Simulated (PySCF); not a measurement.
Gas-phase reaction: MoOF4 + 4 Cl2 + MoO3 = 2 MoO2Cl2 + 4 ClF

Energies from PySCF, thermal terms from the rigid-rotor harmonic-oscillator model, ideal gas at 1 bar. † marks an energy on the PBE0/def2-TZVP geometry and frequencies; other levels use their own. MP2 and CCSD(T) freeze the core. All species are closed-shell singlets. B3LYP is the form with VWN-RPA correlation. Mo: scalar-relativistic def2 core potential, no spin-orbit coupling. MP2 isn't extrapolated to the basis-set limit. CCSD(T) isn't extrapolated to the basis-set limit. Strong static correlation: MoO3. Warning, large T1 diagnostic: MoO2Cl2, MoO3, MoOF4 (CCSD(T)/def2-SVP†).

```
level               ΔH°(298 K), kJ
------------------  --------------
B3LYP/def2-TZVP†        (withheld)
CCSD(T)/def2-SVP†              147
HF/def2-TZVP†           (withheld)
MP2/def2-SVP†                  107
PBE/def2-SVP                   240
ωB97M-V/def2-TZVP†             183
ωB97X-V/def2-TZVP†      (withheld)
```

Task: What belongs in the gaps?

Result: 
- B3LYP/def2-TZVP†, ΔH°(298 K), kJ: 195
- HF/def2-TZVP†, ΔH°(298 K), kJ: 175
- ωB97X-V/def2-TZVP†, ΔH°(298 K), kJ: 185
